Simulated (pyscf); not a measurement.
HO–SiH₂–Cl + SnH₄ → H₃Si–Cl + HO–SnH₃ (four-centre exchange; singlet surface; O–Si, H–Sn broken, H–Si, O–Sn formed). Structures and frequencies: ωB97X-D3(BJ)/def2-SVP in PySCF. Energies in kJ/mol from the separated reactants.

```
level                   barrier  reaction energy
----------------------  -------  ---------------
ωB97X-D3(BJ)/def2-TZVP    106.9            +87.5
PBE/def2-TZVP             116.3            +84.6
r²SCAN/def2-TZVP          115.9            +91.4
B3LYP-D3(BJ)/def2-TZVP        ?            +89.0
M06-2X/def2-TZVP          101.4            +80.7
ωB97M-D3(BJ)/def2-TZVP        ?                ?
```

### Question
Complete the blanks.

### Answer

- B3LYP-D3(BJ)/def2-TZVP, barrier: 118.0
- ωB97M-D3(BJ)/def2-TZVP, barrier: 120.6
- ωB97M-D3(BJ)/def2-TZVP, reaction energy: +94.3

The functionals in the table span 19.2 kJ/mol in this barrier, from M06-2X to ωB97M-D3(BJ). On the product side the descent ends in a complex (not fully relaxed), 22.9 kJ/mol under the separated species and 42.2 kJ/mol under the saddle at ωB97X-D3(BJ)/def2-TZVP. One saddle was located; it need not be the lowest between these sides. Elements past Kr carry the def2 core potentials, without spin-orbit coupling.
